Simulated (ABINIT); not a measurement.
ABINIT run on NiSi2 (I4mm, 3 atoms in the cell): self-consistent single point.

Method: PBE, PAW (JTH v2.0 PBE PAW) (plane waves; ABINIT).

```xyz
3
Lattice="0.0000 2.6969 2.6969 2.6969 0.0000 2.6969 2.6969 2.6969 0.0000" Properties=species:S:1:pos:R:3 pbc="T T T"
Si     1.3484     1.3484     1.3484
Si     4.0453     4.0453     4.0453
Ni     0.0000     0.0000     0.0500
```

Reference input (self-consistent single point, DFT, PBE, plane waves, PAW (JTH v2.0 PBE PAW)): pseudos = [Si.GGA_PBE-JTH.xml, Ni.GGA_PBE-JTH.xml]; ecut = 30 Ha; pawecutdg = 60 Ha; pawxcdev = 0; ixc = 11; occopt = 7; tsmear = 0.00367493 Ha; ngkpt = 5 5 5; nshiftk = 1; shiftk = 0 0 0; potentials = JTH v2.0 PBE PAW; nband = 18. This run's input differs from it in these lines:

```diff
@@ -21,6 +21,6 @@
 occopt 7
-tsmear 0.00367493
+tsmear 0.00183747
 nband 18
 kptopt 1
-ngkpt 5 5 5
+ngkpt 6 6 6
 nshiftk 1
```

Output (repeated stretches shortened):

```
--- !BeginCycle
solver: {iscf: 17, nstep: 50, nline: 4, wfoptalg: 10, }
tolerances: {tolvrs: 1.00E-11, }
...

     iter   Etot(hartree)      deltaE(h)  residm     nres2
 ETOT  1  -176.09292342681    -1.761E+02 3.847E+00 3.841E+01
 ETOT  2  -178.97495890100    -2.882E+00 2.547E-01 1.076E+02
 ETOT  3  -178.89628229702     7.868E-02 1.011E-01 4.843E+01
 ETOT  4  -178.87641514324     1.987E-02 2.388E-02 7.051E+00
 ETOT  5  -178.86954667996     6.868E-03 1.581E-02 2.136E+00
   [... 23 lines left out ...]
 ETOT 29  -178.86954139821    -6.906E-12 2.862E-06 7.246E-11
 ETOT 30  -178.86954139821    -4.320E-12 4.099E-06 2.493E-11
 ETOT 31  -178.86954139821     1.421E-12 1.968E-06 8.653E-11
 ETOT 32  -178.86954139822    -4.775E-12 2.804E-06 1.355E-12
 At SCF step   32       nres2   =  1.36E-12 < tolvrs=  1.00E-11 =>converged.

 Cartesian components of stress tensor (hartree/bohr^3)
  sigma(1 1)= -5.88279000E-05  sigma(3 2)=  0.00000000E+00
  sigma(2 2)= -5.88279000E-05  sigma(3 1)=  0.00000000E+00
  sigma(3 3)= -5.23196391E-05  sigma(2 1)=  0.00000000E+00

 ----iterations are completed or convergence reached----

 reduced coordinates (array xred) for    3 atoms
       0.250000000000      0.250000000000      0.250000000000
       0.750000000000      0.750000000000      0.750000000000
       0.009270000000      0.009270000000      0.990730000000
 cartesian forces (eV/Angstrom) at end:
    1      0.00000000000000    -0.00000000000000     0.26039722377348
    2     -0.00000000000000     0.00000000000000     0.26039722377348
   [... lines left out ...]
 Fermi (or HOMO) energy (eV) =  10.66348   Average Vxc (eV)= -11.68959
   [... lines left out ...]
'-kT*entropy'       : -1.23791374375977E-04
total_energy        : -1.78869541645177E+02
total_energy_eV     : -4.86728775856917E+03
...

-Cartesian components of stress tensor (GPa)         [Pressure=  1.6669E+00 GPa]
- sigma(1 1)= -1.73077628E+00  sigma(3 2)=  0.00000000E+00
- sigma(2 2)= -1.73077628E+00  sigma(3 1)=  0.00000000E+00
- sigma(3 3)= -1.53929667E+00  sigma(2 1)=  0.00000000E+00

 Calculation completed.
```

The run converged in 32 iterations. Against the reference run the free energy drops by 12.0 meV/atom, the pressure moves little (1.65 to 1.67 GPa) and the largest force goes from 0.541 to 0.521 eV/Å.

The starting cell has typed, rounded lattice constants, without a prior relaxation at this level. Its lattice was rescaled by up to half a per cent. One atom was moved a little off its site on purpose. Spin polarisation is off.

Cost on one core of a shared machine: roughly 2 min.
